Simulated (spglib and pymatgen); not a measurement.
A powder of KEu(CuTe2)2 is tetragonal.

Simulated powder pattern, Cu Kα, λ = 1.54184 Å (kinematic, ideal powder, no thermal factors, no anomalous dispersion; the 18 strongest lines at most, above 1 %, up to 2θ = 90°):

```csv
2θ (°),I/Imax (%)
7.78,56
15.59,10
23.47,12
25.46,33
29.53,27
31.03,32
31.47,11
32.59,100
37.19,20
40.65,50
42.93,17
44.78,18
48.58,11
52.01,15
56.75,11
58.85,16
62.06,13
68.91,22
```

Task: Index the lines and give the lattice centring and cell parameters.

Result: Centring P, a = b = 4.439 Å, c = 11.370 Å, α = β = γ = 90.00°. Lines: 7.78° (001), 15.59° (002), 23.47° (003), 25.46° (102), 29.53° (111), 31.03° (103), 31.47° (004), 32.59° (112), 37.19° (113), 40.65° (200), 42.93° (114), 44.78° (105), 48.58° (212), 52.01° (213), 56.75° (116), 58.85° (220), 62.06° (215), 68.91° (312). The structure behind the pattern has space group P4mm (No. 99); the lines alone need not fix it.

Structure: Materials Project mp-624928, relaxed with DFT. Analysis: spglib and pymatgen, 0.01 Å.
